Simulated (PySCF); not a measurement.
Ge₂H₅, SMILES [GeH3][GeH2] (connectivity only; charge and spin as stated), charge +1, multiplicity 1. Heavy atoms are numbered as in [GeH2:1][GeH3:2]. Hydrogens are named by the atom that carries them.

Coordinates come from a B3LYP-D3(BJ)/def2-TZVP optimisation. The multiplicity is an assumed one; other spin states were not compared. The isomer is the one that the SMILES or the coordinates give; other isomers of the formula were not compared.

Computed with PySCF with PBE0/def2-TZVPD.

Mulliken values depend strongly on the basis, most of all with diffuse functions as here. ESP charges are fitted to the potential on shells at 1.4 to 2.0 van der Waals radii. Atomic charges (e), one atom of each kind:

```csv
atom,ESP fit,Mulliken,meta-Löwdin,IAO
Ge1 (GeH2),0.59,0.48,…,0.68
Ge2 (GeH3),0.23,-0.28,…,0.34
H on Ge1,0.03,0.14,…,0.00
H on Ge2,0.04,0.16,…,-0.01
```

Fill in the missing entries. (An estimate is asked for; the answer gives what the named calculation found.)


- Ge1 (GeH2), meta-Löwdin: 0.62
- Ge2 (GeH3), meta-Löwdin: 0.26
- H on Ge1, meta-Löwdin: 0.03
- H on Ge2, meta-Löwdin: 0.02
